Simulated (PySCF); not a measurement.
Gas-phase reaction: 2 SnBr₂ + 4 F + SnH₄ ⇌ SnBr₄ + 2 SnH₂F₂. Level: ωB97X-V/def2-TZVP†; standard pressure 1 bar.

Computed with PySCF and rigid-rotor harmonic-oscillator thermochemistry at 1 bar. † marks an energy on the PBE0/def2-TZVP geometry and frequencies. Open shells (unrestricted): F (multiplicity 2, electronic degeneracy 6); the rest are closed-shell singlets. Spin-orbit splitting is ignored; it lowers the true energy and changes the entropy of F. Sn: scalar-relativistic def2 core potential, no spin-orbit coupling. Br: all electrons, no relativistic terms. SnH₂F₂: computed as isolated molecules; such fragments, hydroxides, amides, oligomers or adducts are transient or little studied in the gas. The harmonic model lacks anharmonicity and excited electronic states, which grow with temperature; levels with a mode under 35 cm⁻¹ are left out. Soft modes under 120 cm⁻¹ make the harmonic entropy rough for SnBr₂, SnBr₄.

| T (K) | 1000/T (1/K) | log10 K |
|---|---|---|
| 1200 | 0.8333 | 38.75 |
| 1400 | 0.7143 | 29.35 |
| 1600 | 0.6250 | 22.31 |
| 1800 | 0.5556 | 16.85 |
| 2000 | 0.5000 | ? |
| 2500 | 0.4000 | 4.66 |

Fit log10 K = a + b·(1000/T) to the five rows, get the mean ΔH° and ΔS°, and predict log10 K at 2000 K.

Means: 1000/T = 0.6256, log10 K = 22.384. Sums of products about the means: Sxy = 8.40306, Sxx = 0.106803, so b = Sxy/Sxx = 78.68 and a = 22.384 − (78.68)×0.6256 = -26.84.
ΔH° = −R ln 10 × 1000 K × b = −19.145 × (78.68) = -1506 kJ; ΔS° = R ln 10 × a = -514 J/K. The run's own values go from -1514 kJ and -519 J/K at 1200 K to -1493 kJ and -508 J/K at 2500 K.
Prediction at 2000 K: -26.84 + (78.68)×0.5000 = 12.50. The computed value is 12.49, 0.01 from the line.
For scale, ΔH°(298 K) is -1522 kJ at this level, -1500 kJ at ωB97M-V/def2-TZVP†, and runs from -1810 to -974 kJ over the 17 levels computed.
